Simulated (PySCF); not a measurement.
Gas-phase reaction: 3 Ga2H6 + 4 NH2 = 4 GaH3.NH3 + 2 GaH

Method: PySCF energies plus ideal-gas RRHO corrections (1 bar). † marks an energy on the PBE0/def2-TZVP geometry and frequencies; other levels use their own. MP2 and CCSD(T) freeze the core. 6-31G* has spherical d functions here. Open shells (unrestricted): NH2 (multiplicity 2); the rest are closed-shell singlets. B3LYP is the form with VWN-RPA correlation. Ga: all electrons, no relativistic terms. Adducts (GaH3.NH3) have no counterpoise correction, and HF, PBE, BLYP, B3LYP and PBE0 lack dispersion. Ga2H6, GaH3.NH3, GaH: computed as isolated molecules; such fragments, hydroxides, amides, oligomers or adducts are transient or little studied in the gas. MP2 isn't extrapolated to the basis-set limit; its ΔH°(298 K) is -863.1 kJ in def2-SVP and -808.7 kJ in def2-TZVPP. CCSD(T) isn't extrapolated to the basis-set limit; its ΔH°(298 K) is -817.7 kJ in def2-SVP and -752.4 kJ in def2-TZVPP. The harmonic model lacks anharmonicity and excited electronic states, which grow with temperature; levels with a mode under 35 cm⁻¹ are left out. Soft modes under 120 cm⁻¹ make the harmonic entropy rough for GaH3.NH3.

```
level               ΔE electronic, kJ  ΔH°(298 K), kJ  ΔS°(298 K), J/K  ΔG°(2500 K), kJ
------------------  -----------------  --------------  ---------------  ---------------
B3LYP/6-31G*                     -959            -862             -140             -481
BLYP/def2-TZVP†                  -886            -798             -135             -441
CCSD(T)/def2-SVP†                -906            -818             -135             -461
HF/6-31G*                        -682            -580             -132             -216
MP2/def2-SVP†                    -951            -863             -135             -506
PBE/def2-SVP                     -941            -854             -139             -489
PBE0/def2-QZVP†                  -837            -748             -135             -392
PBE0/def2-TZVP                   -843            -754             -135             -397
r2SCAN/def2-TZVP†                -775            -687             -135             -330
LDA/def2-TZVP†                   -996            -908             -135             -551
ωB97M-V/def2-TZVP†               -903            -814             -135             -457
```
ΔH° is lowest at LDA/def2-TZVP† and highest at HF/6-31G*. No reference value is set beside these.
